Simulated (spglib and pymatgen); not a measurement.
The cell below is in an arbitrary setting: basis, origin, orientation and order of atoms are not standard.

```xyz
12
Lattice="12.2100 1.6547 5.7188 25.2927 0.0000 0.0000 -0.4363 3.3094 5.7188" Properties=species:S:1:pos:R:3 pbc="T T T"
Mo    30.3069     2.4852     6.2495
S     15.8334     4.1399     9.9765
S     16.0823     2.4852     7.0788
S     22.4626     2.4852     5.6668
S     22.6807     0.8306     2.8085
S     25.3626     4.1399     8.7635
S     25.5832     2.4852     5.9053
S      6.8874     0.8306     1.5893
S      6.6937     2.4852     4.4921
Ta    30.0886     4.1399     9.1444
Ta    11.6662     0.8306     1.9736
Ta    11.4505     2.4852     4.8341
```

Q: Determine the space group and list the independent atoms.

A: Monoclinic, point group m, Pearson symbol mS24; the primitive cell holds 12 atoms. Sites, in one of the equivalent choices of origin:

Space group Cm (No. 8); a = 25.293 Å, b = 3.309 Å, c = 5.735 Å, α = 90.00°, β = 94.36°, γ = 90.00°

| atom | site | symmetry | x | y | z |
|---|---|---|---|---|---|
| Ta | 2a | m | 0.3751 | 0.0000 | 0.4585 |
| Ta | 2a | m | 0.1250 | 0.5000 | 0.2122 |
| Ta | 2a | m | 0.3750 | 0.5000 | 0.9583 |
| Mo | 2a | m | 0.1249 | 0.0000 | 0.7060 |
| S | 2a | m | 0.1849 | 0.5000 | 0.8911 |
| S | 2a | m | 0.4371 | 0.5000 | 0.6458 |
| S | 2a | m | 0.1860 | 0.0000 | 0.3987 |
| S | 2a | m | 0.4370 | 0.0000 | 0.1456 |
| S | 2a | m | 0.3130 | 0.5000 | 0.6041 |
| S | 2a | m | 0.0639 | 0.0000 | 0.3577 |
| S | 2a | m | 0.3130 | 0.0000 | 0.1043 |
| S | 2a | m | 0.0650 | 0.5000 | 0.8510 |

Coordinates from mp-1218033 of the Materials Project (computed, not measured). By spglib and pymatgen, symprec 0.01 Å.
